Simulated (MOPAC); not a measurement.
Input for MOPAC: PM7 on NiSe, 2S+1 = 1, a point of a bond scan (R = 2.277 Å).

```
PM7 1SCF PRECISE CHARGE=0 THREADS=1
NiSe

Ni     0.00000000 1     0.00000000 1     0.00000000 1
Se     0.00000000 1     0.00000000 1     2.27672300 1
```

The log:

```
*******************************************************************************
 **                                                                           **
 **                              MOPAC v23.2.5                                **
 **                                                                           **
 *******************************************************************************
 ** MOPAC's Digital Object Identifier: https://doi.org/10.5281/zenodo.6511958 **
 **                                                                           **
 ** Please cite the open-source release paper for use of this MOPAC version:  **
 ** J. E. Moussa and J. J. P. Stewart (2026)                                  **
 ** MOPAC: An open-source semiempirical molecular orbital program             **
 ** J. Open Source Softw., 11(119), 8025, https://doi.org/10.21105/joss.08025 **
 *******************************************************************************

                              PM7 CALCULATION RESULTS

 *******************************************************************************
 *  PM7        - The PM7 Hamiltonian to be used
 *
 *
 *
 *                 CHARGE ON SYSTEM = 0
 *
 *
 *
 *  PRECISE    - TIGHTER CRITERIA TO BE USED
 *  1SCF       - DO 1 SCF AND THEN STOP
 *  THREADS=1  - MULTI-THREADING NOT USED
 *  T=         - A TIME OF 172800.0 SECONDS REQUESTED
 *  DUMP=N     - RESTART FILE WRITTEN EVERY 7200.0 SECONDS REQUESTED
 *******************************************************************************
PM7 1SCF PRECISE CHARGE=0 THREADS=1
 NiSe

   ATOM   CHEMICAL          X               Y               Z
  NUMBER   SYMBOL      (ANGSTROMS)     (ANGSTROMS)     (ANGSTROMS)

     1      Ni          0.00000000  *   0.00000000  *   0.00000000  *
     2      Se          0.00000000  *   0.00000000  *   2.27672300  *



          CARTESIAN COORDINATES

    NO.       ATOM           X           Y           Z

     1        Ni          0.0000      0.0000      0.0000
     2        Se          0.0000      0.0000      2.2767

 General Reference for PM7:
 "Optimization of Parameters for Semiempirical Methods VI: More Modifications to the
 NDDO Approximations and Re-optimization of Parameters", J. J. P. Stewart, J. Mol. Mod., 1:32, 19 (2013)
 https://link.springer.com/article/10.1007/s00894-012-1667-x

           Empirical Formula: Ni Se  =     2 atoms



      MOLECULAR POINT GROUP   :   C*v


      RHF CALCULATION, NO. OF DOUBLY OCCUPIED LEVELS = 8


 -------------------------------------------------------------------------------
 PM7 1SCF PRECISE CHARGE=0 THREADS=1
 NiSe



     1SCF WAS SPECIFIED, SO BFGS WAS NOT USED
     SCF FIELD WAS ACHIEVED


                              PM7 CALCULATION
                                                       MOPAC v23.2.5 Linux




          FINAL HEAT OF FORMATION =        113.13661 KCAL/MOL =     473.36357 KJ/MOL


          COSMO AREA              =         83.19 SQUARE ANGSTROMS
          COSMO VOLUME            =         66.44 CUBIC ANGSTROMS

          IONIZATION POTENTIAL    =          6.905477 EV
          HOMO LUMO ENERGIES (EV) =         -6.905 -2.771
          NO. OF FILLED LEVELS    =          8
          MOLECULAR WEIGHT        =        137.6700         POINT GROUP:  C*v

          MOLECULAR DIMENSIONS (Angstroms)

            Atom       Atom       Distance
           Se     2   Ni     1     2.27672
           Se     2   Ni     1     0.00000
           Ni     1   Se     2     0.00000


          SCF CALCULATIONS        =          1





   ATOM   CHEMICAL          X               Y               Z
  NUMBER   SYMBOL      (ANGSTROMS)     (ANGSTROMS)     (ANGSTROMS)

     1      Ni          0.00000000  *   0.00000000  *   0.00000000  *
     2      Se          0.00000000  *   0.00000000  *   2.27672300  *

                             CARTESIAN COORDINATES

   1   Ni        0.000000000     0.000000000     0.000000000
   2   Se        0.000000000     0.000000000     2.276723000


           Empirical Formula: Ni Se  =     2 atoms



      MOLECULAR POINT GROUP   :   C*v


                  EIGENVALUES
 -22.01544 -11.05596  -8.11565  -7.79757  -7.78052  -7.67440  -7.49140  -6.90548
  -2.77060   1.00512  25.82945  25.95442  26.84119


              NET ATOMIC CHARGES AND DIPOLE CONTRIBUTIONS

  ATOM NO.   TYPE          CHARGE      No. of ELECS.   s-Pop       p-Pop       d-Pop
    1         Ni          -0.104935       10.1049     0.99666     0.05996     9.04831
    2         Se           0.104935        5.8951     1.95987     3.93520
 DIPOLE           X         Y         Z       TOTAL
 POINT-CHG.     0.000     0.000     1.148     1.148
 HYBRID         0.000    -0.000    -2.194     2.194
 SUM            0.000    -0.000    -1.046     1.046


          ATOMIC ORBITAL ELECTRON POPULATIONS

     Atom    s        px        py        pz      x^2-y^2     xz        z^2       yz        xy
    1 Ni   0.99666   0.01117   0.00475   0.04405   1.99818   1.99986   1.99921   1.05106   2.00000
    2 Se   1.95987   1.98898   0.94419   1.00203

 **********************
 *                    *
 * JOB ENDED NORMALLY *
 *                    *
 **********************




 == MOPAC DONE ==
```

The run finished.

Cost: roughly 0.020 core-seconds.
